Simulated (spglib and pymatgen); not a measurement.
**MnInO₃ in P6₃/mmc**

```cif
data_In2Mn2O6
_chemical_formula_sum 'Mn2 In2 O6'
_space_group_name_H-M_alt 'P63/mmc'
_space_group_IT_number 194
_space_group_name_Hall '-P 6c 2c'
_cell_length_a 3.46207
_cell_length_b 3.46207
_cell_length_c 11.82544
_cell_angle_alpha 90.000
_cell_angle_beta 90.000
_cell_angle_gamma 120.000
loop_
_atom_site_label
_atom_site_type_symbol
_atom_site_symmetry_multiplicity
_atom_site_Wyckoff_symbol
_atom_site_fract_x
_atom_site_fract_y
_atom_site_fract_z
_atom_site_occupancy
Mn1 Mn 2 d 0.66667 0.33333 0.25000 1
In1 In 2 a 0.00000 0.00000 0.00000 1
O1 O 4 f 0.66667 0.33333 0.08453 1
O2 O 2 b 0.00000 0.00000 0.25000 1
```

Q: How many optical modes are there at Γ, of which symmetry, and which show in IR and Raman spectra?

A: Point group 6/mmm, 10 atoms in the primitive cell, 30 modes. Γ = A1g + 3B1g + E1g + 3E2g + 4A2u + 2B2u + 4E1u + 2E2u. Acoustic: A2u + E1u. IR active: 3A2u + 3E1u. Raman active: A1g + E1g + 3E2g. Silent: 3B1g + 2B2u + 2E2u. (Labels as in phonopy's character tables, standard setting.)

Structure: Materials Project mp-550807, relaxed with DFT. Analysis: spglib and pymatgen, 0.01 Å.
